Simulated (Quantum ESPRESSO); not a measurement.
```xyz
10
Lattice="0.0000 4.2335 4.2335 4.2335 0.0000 4.2335 4.2335 4.2335 0.0000" Properties=species:S:1:pos:R:3 pbc="T T T"
Rb     2.1168     2.1168     2.1168
Rb     6.3503     6.3503     6.3503
Li     4.2335     4.2335     4.2335
Sc     0.0000     0.0000     0.0000
F      4.2335     4.2335     2.0482
F      4.2335     4.2335     6.4189
F      2.0482     4.2335     4.2335
F      6.4189     4.2335     4.2335
F      4.2335     2.0482     4.2335
F      4.2335     6.4189     4.2335
```
The geometry is a computed Materials Project entry, not a measured one. It is Rb2LiScF6 in Fm-3m; whether this form has been observed was not checked. Stability against distortions was not tested. The run has no spin polarisation.

With PBE (a modified build of Quantum ESPRESSO; gradients by PAW reconstruction on its ground state; JTH PAW datasets, 22.5 Ha):

```tsv
quantity	PBE
Vzz F (a.u.)	0.363
```

Cores are frozen. Against all-electron runs on small test molecules, this scheme's |Vzz| missed by −6 to +4 % (−29 % in KF) on F. Static lattice: thermal averaging is not included.

What does the LDA, on its own JTH datasets and the same geometry, give?


```csv
quantity,LDA,LDA − PBE
Vzz F (a.u.),0.345,-0.018
```

As single numbers, gradients under 0.02 a.u. lie near what cutoff and mesh leave (some 0.003 a.u. in our sweeps).
